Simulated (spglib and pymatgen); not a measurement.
```yaml
crystal:
  lattice:
    - [5.12256, 0.00000, 0.00000]
    - [-2.56128, 4.43627, 0.00000]
    - [0.00000, 0.00000, 7.84437]
  atoms:
    - { symbol: Ti, position: [0.33333, 0.66667, 0.43355] }
    - { symbol: Ti, position: [0.66667, 0.33333, 0.56645] }
    - { symbol: Ti, position: [0.66667, 0.33333, 0.93355] }
    - { symbol: Ti, position: [0.33333, 0.66667, 0.06645] }
    - { symbol: Al, position: [0.83184, 0.16816, 0.25000] }
    - { symbol: Al, position: [0.16816, 0.83184, 0.75000] }
    - { symbol: Al, position: [0.66368, 0.83184, 0.75000] }
    - { symbol: Al, position: [0.33632, 0.16816, 0.25000] }
    - { symbol: Al, position: [0.83184, 0.66368, 0.25000] }
    - { symbol: Al, position: [0.16816, 0.33632, 0.75000] }
    - { symbol: Ni, position: [0.00000, 0.00000, 0.50000] }
    - { symbol: Ni, position: [0.00000, 0.00000, 0.00000] }
```

Problem. Compute the reciprocal basis b1, b2, b3 (a_i·b_j = 2π δ_ij).

Solution. rows in 1/Å:
```
1.2266  0.7082  0.0000
0.0000  1.4163  0.0000
0.0000  0.0000  0.8010
```

Zone volume 1.391 Å⁻³.

Problem. Reduce the Γ-centred 8×8×5 Monkhorst–Pack mesh by symmetry and time reversal: how many points are left?

Solution. 30 of 320.

Problem. Give a standard band path and its points in this reciprocal basis.

Solution. One answer among several that fit: the path of Hinuma et al. (seekpath, lattice type hP2): Γ–M, M–K, K–Γ, Γ–A, A–L, L–H, H–A, L–M, H–K.

```tsv
point	k1	k2	k3
Γ	0.0000	0.0000	0.0000
M	0.5000	0.0000	0.0000
K	0.3333	0.3333	0.0000
A	0.0000	0.0000	0.5000
L	0.5000	0.0000	0.5000
H	0.3333	0.3333	0.5000
```

The structure is the DFT-relaxed one (GGA, GGA+U or r2SCAN) of Materials Project entry mp-1217248. (spglib and pymatgen; tolerance 0.01 Å.)
